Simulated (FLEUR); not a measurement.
Input and output of a self-consistent single point for Ti2H (P1, 6 atoms in the cell) (FLEUR)

Method: PBEsol, all-electron FLAPW (FLEUR), scalar-relativistic valence run with FLEUR.

Input as run:

Input of the input generator:

```
scf Ti2H
&input film=f /
1.0000000000 0.0000000000 0.0000000000
0.0000000000 1.0000000000 0.0000000000
0.0000000000 0.0000000000 1.0000000000
7.9920297263
1.0 1.0 1.0

6
22 0.2549980000 0.7484790000 0.2542330000
22 0.7477110000 0.7519950000 0.7468420000
22 0.7436770000 0.2547890000 0.2519810000
22 0.2488900000 0.2513470000 0.7475810000
1 0.0019600000 0.0023340000 -0.0039670000
1 0.5027650000 0.4910550000 0.5033310000

&comp jspins=1 /
&exco xctyp='PBEs' /
&kpt div1=5 div2=5 div3=5 /
&end /
```

```xml
<?xml version="1.0" encoding="UTF-8" standalone="no"?>
<fleurInput fleurInputVersion="0.39">
   <comment>
      scf Ti2H                                                                                            
   </comment>
   <calculationSetup>
      <cutoffs Kmax="4.7" Gmax="14.1" GmaxXC="14.1" numbands="0"/>
      <scfLoop itmax="80" minDistance="0.00001" maxIterBroyd="25" imix="Anderson" alpha="0.05" precondParam="0.0" spinf="2.0"/>
      <coreElectrons ctail="T" frcor="F" kcrel="0" coretail_lmax="0"/>
      <xcFunctional name="PBEs" relativisticCorrections="F"/>
      <magnetism jspins="1"/>
      <soc l_soc="F" theta="0.0" phi="0.0" spav="F"/>
      <expertModes spex="0" secvar="F"/>
      <geometryOptimization l_f="T" forcealpha="1.0" forcemix="BFGS" epsdisp="0.00001" epsforce="0.00001"/>
      <ldaU l_linMix="F" mixParam="0.05" spinf="1.0"/>
   </calculationSetup>
   <cell>
      <bzIntegration valenceElectrons="50.0" mode="hist" fermiSmearingEnergy="0.00367493">
         <kPointListSelection listName="default-1"/>
         <!-- k-points included here -->
         <xi:include xmlns:xi="http://www.w3.org/2001/XInclude" href="kpts.xml"> </xi:include>
      </bzIntegration>
      <!-- symmetry operations included here -->
      <xi:include xmlns:xi="http://www.w3.org/2001/XInclude" href="sym.xml"> </xi:include>
      <bulkLattice scale="1.0">
         <bravaisMatrix>
            <row-1>    7.9920297263000002     0.0000000000000000     0.0000000000000000</row-1>
            <row-2>    0.0000000000000000     7.9920297263000002     0.0000000000000000</row-2>
            <row-3>    0.0000000000000000     0.0000000000000000     7.9920297263000002</row-3>
         </bravaisMatrix>
      </bulkLattice>
   </cell>
   <atomSpecies>
      <species name="Titanium (Ti)" element="Ti" atomicNumber="22">
         <mtSphere radius="2.19" gridPoints="757" logIncrement="0.016"/>
         <atomicCutoffs lmax="8" lnonsphr="6"/>
         <electronConfig flipSpins="F">
            <coreConfig>(1s1/2) (2s1/2) (2p1/2) (2p3/2)</coreConfig>
            <valenceConfig>(3s1/2) (3p1/2) (3p3/2) (4s1/2) (3d3/2) (3d5/2)</valenceConfig>
            <stateOccupation state="(3d3/2)" spinUp="0.4" spinDown="0.4"/>
            <stateOccupation state="(3d5/2)" spinUp="0.6" spinDown="0.6"/>
         </electronConfig>
         <energyParameters s="4" p="4" d="3" f="4"/>
         <lo type="SCLO" l="0" n="3" eDeriv="0"/>
         <lo type="SCLO" l="1" n="3" eDeriv="0"/>
      </species>
      <species name="Hydrogen (H)" element="H" atomicNumber="1">
         <mtSphere radius="0.95" gridPoints="329" logIncrement="0.025"/>
         <atomicCutoffs lmax="6" lnonsphr="4"/>
         <electronConfig flipSpins="F">
            <coreConfig></coreConfig>
            <valenceConfig>(1s1/2)</valenceConfig>
            <stateOccupation state="(1s1/2)" spinUp="0.5" spinDown="0.5"/>
         </electronConfig>
         <energyParameters s="1" p="2" d="3" f="4"/>
      </species>
   </atomSpecies>
   <atomGroups>
      <atomGroup species="Titanium (Ti)">
         <relPos label="                   1">.2549980000 -.2515210000 .2542330000</relPos>
         <force calculate="T" relaxXYZ="TTT"/>
      </atomGroup>
      <atomGroup species="Titanium (Ti)">
         <relPos label="                   2">-.2522890000 -.2480050000 -.2531580000</relPos>
         <force calculate="T" relaxXYZ="TTT"/>
      </atomGroup>
      <atomGroup species="Titanium (Ti)">
         <relPos label="                   3">-.2563230000 .2547890000 .2519810000</relPos>
         <force calculate="T" relaxXYZ="TTT"/>
      </atomGroup>
      <atomGroup species="Titanium (Ti)">
         <relPos label="                   4">.2488900000 .2513470000 -.2524190000</relPos>
         <force calculate="T" relaxXYZ="TTT"/>
      </atomGroup>
      <atomGroup species="Hydrogen (H)">
         <relPos label="                   5">.0019600000 .0023340000 -.0039670000</relPos>
         <force calculate="T" relaxXYZ="TTT"/>
      </atomGroup>
      <atomGroup species="Hydrogen (H)">
         <relPos label="                   6">-.4972350000 .4910550000 -.4966690000</relPos>
         <force calculate="T" relaxXYZ="TTT"/>
      </atomGroup>
   </atomGroups>
   <output dos="F" band="F" slice="F">
      <checks vchk="F" cdinf="F"/>
      <bandDOS minEnergy="-.5*Htr" maxEnergy="0.5*Htr" sigma="0.015" storeEVData="T"/>
      <vacuumDOS vacdos="F" integ="F" star="F" nstars="0" locx1="0.0" locy1="0.0" locx2="0.0" locy2="0.0" nstm="0" tworkf="0.0"/>
      <unfoldingBand unfoldBand="F" supercellX="1" supercellY="1" supercellZ="1"/>
      <plotting iplot="0" polar="F">
         <plot TwoD="T" vec1="  1.0  0.0  0.0" vec2="  0.0  1.0  0.0" vec3="  0.0  0.0  1.0" zero="  0.0  0.0  0.0" file="plot"/>
      </plotting>
      <chargeDensitySlicing numkpt="0" minEigenval="0.0" maxEigenval="0.0" nnne="0" pallst="F"/>
      <specialOutput eonly="F"/>
      <magneticCircularDichroism mcd="F" energyLo="-10.0" energyUp="0.0"/>
   </output>
  <!-- We include the file relax.xml here to enable relaxations (see documentation) -->
  <xi:include xmlns:xi="http://www.w3.org/2001/XInclude" href="relax.xml"> <xi:fallback/> </xi:include>
</fleurInput>
```

The program printed (abridged):

```
      Welcome to FLEUR        (www.flapw.de)
      MaX-Release 8.1          (www.max-centre.eu)

 ========== k-point set info ==========
 Selected k-point list: default-1
 k-point list type: mesh
 5 x 5 x 5
 Number of k points: 63

 ------------Calculation Setup---------------------------
           1           3           7           9          21          63
 Number of basis functions:          943
 Iteration:     1   Distance:      12.43065548 me/bohr^3
 Iteration:     2   Distance:      11.17818858 me/bohr^3
 Iteration:     3   Distance:       4.12710968 me/bohr^3
 Iteration:     4   Distance:       3.64000586 me/bohr^3
 Iteration:     5   Distance:       2.82745151 me/bohr^3
 Iteration:     6   Distance:       0.84020441 me/bohr^3
   [... 10 lines left out ...]
 Iteration:    17   Distance:       0.00021031 me/bohr^3
 Iteration:    18   Distance:       0.00008612 me/bohr^3
 Iteration:    19   Distance:       0.00007455 me/bohr^3
 Iteration:    20   Distance:       0.00002607 me/bohr^3
 Iteration:    21   Distance:       0.00000998 me/bohr^3
 Reset of history
 Run finished successfully
 Stop message:
   Structural relaxation: new displacements generated

[file out, last iteration]
             iter=     22
          p o t e n t i a l   g e n e r a t o r
[...]
          integral of pseudo charge density inside the slab=        0.000000   0.000000
     coulomb potential in the interstitial region:
          density-coulomb potential integrals
          total density-coulomb potenti    -5214.9576488036
          density-effective potential integrals for spin  1
          total density-effective poten   -5.4315341013E+03
          charge density-energy density integrals
          total charge density-energy d   -1.6557963338E+02
 Updated energy parameters for spin:           1
  Atom    1 4s branch from -1.68 to  2.94 htr. ; e_l =  0.1808
  Atom    1 4p branch from -0.76 to  3.46 htr. ; e_l =  0.2889
  Atom    1 3d branch from -9.99 to  0.68 htr. ; e_l =  0.3231
  Atom    1 4f branch from -9.99 to  3.57 htr. ; e_l =  0.5701
  Atom    1 3s branch from-19.15 to -1.68 htr. ; e_l(l -1.7388
  Atom    1 3p branch from-15.76 to -0.76 htr. ; e_l(l -0.8714
  Atom    2 4s branch from -1.68 to  2.94 htr. ; e_l =  0.1800
  Atom    2 4p branch from -0.76 to  3.46 htr. ; e_l =  0.2881
  Atom    2 3d branch from -9.99 to  0.68 htr. ; e_l =  0.3228
  Atom    2 4f branch from -9.99 to  3.57 htr. ; e_l =  0.5693
  Atom    2 3s branch from-19.15 to -1.68 htr. ; e_l(l -1.7384
  Atom    2 3p branch from-15.76 to -0.76 htr. ; e_l(l -0.8710
  Atom    3 4s branch from -1.68 to  2.94 htr. ; e_l =  0.1794
  Atom    3 4p branch from -0.76 to  3.46 htr. ; e_l =  0.2875
  Atom    3 3d branch from -9.99 to  0.68 htr. ; e_l =  0.3225
  Atom    3 4f branch from -9.99 to  3.57 htr. ; e_l =  0.5686
  Atom    3 3s branch from-19.15 to -1.68 htr. ; e_l(l -1.7381
  Atom    3 3p branch from-15.76 to -0.76 htr. ; e_l(l -0.8707
  Atom    4 4s branch from -1.68 to  2.94 htr. ; e_l =  0.1789
  Atom    4 4p branch from -0.76 to  3.46 htr. ; e_l =  0.2869
  Atom    4 3d branch from -9.99 to  0.68 htr. ; e_l =  0.3223
  Atom    4 4f branch from -9.99 to  3.57 htr. ; e_l =  0.5680
   [... lines left out ...]
          first approx. to ef    (T=0)  :   0.336517 htr   (energy of the highest occ. eigenvalue)
FERHIS:  Fermi-Energy by histogram:
          bandgap                     :   0.000003 htr
          charge neutrality (T=0)     :   0.016000    (zero if the highest occ. eigenvalue is "entirely" occupied)
     EF_NEWTON:  Adjust Fermi-Energy by Newton-Method.
 Direct bandgap for spin            1 :    1.0354097525086980E-002  Htr
   [... lines left out ...]
          el.-nucl. inter. diff. m.t.          0.4315374203
          Madelung term for atom type:        -0.3530576614
          el.-nucl. inter. diff. m.t.          0.4437812601
          Madelung term for atom type:        -0.3389914728
 ---->    total energy=                    -3412.6829588485 htr
 ---->    (input%tkb*entropy) TS=              0.0071777538 htr
 ---->    free energy=                     -3412.6901366023 htr
      extrapolation for T->0
 ---->    total electron energy=           -3412.6865477254 htr
 ***** TOTAL FORCES ON ATOMS *****
 TOTAL FORCE FOR ATOM TYPE=  1  X=  2.038   Y= -2.010   Z=  2.032
                       FX_TOT=-0.005634 FY_TOT= 0.004084 FZ_TOT=-0.004961
 TOTAL FORCE FOR ATOM TYPE=  2  X= -2.016   Y= -1.982   Z= -2.023
                       FX_TOT= 0.003261 FY_TOT= 0.001858 FZ_TOT= 0.003957
 TOTAL FORCE FOR ATOM TYPE=  3  X= -2.049   Y=  2.036   Z=  2.014
                       FX_TOT= 0.008827 FY_TOT=-0.007866 FZ_TOT=-0.007212
 TOTAL FORCE FOR ATOM TYPE=  4  X=  1.989   Y=  2.009   Z= -2.017
                       FX_TOT=-0.002639 FY_TOT=-0.002851 FZ_TOT= 0.003916
 TOTAL FORCE FOR ATOM TYPE=  5  X=  0.016   Y=  0.019   Z= -0.032
                       FX_TOT=-0.001639 FY_TOT=-0.001333 FZ_TOT= 0.004014
 TOTAL FORCE FOR ATOM TYPE=  6  X= -3.974   Y=  3.925   Z= -3.969
                       FX_TOT=-0.002176 FY_TOT= 0.006108 FZ_TOT= 0.000295
```

The run converged in 21 iterations. FLEUR gives forces in its relaxation mode, with a further iteration, so its stop message speaks of a relaxation.

The starting cell comes from a database of computed structures (which also holds hypothetical and non-ambient phases and stackings), without a prior relaxation at this level. Its atoms were displaced at random from the sites of space group no. 224. Spin polarisation is off. Values depend on the basis (sphere radii, cutoffs, local orbitals), which need not be converged. The log's line on a gap gives a spacing of levels on this mesh, which the program prints for metals too.

Cost on one core of a shared machine: roughly 10 min.
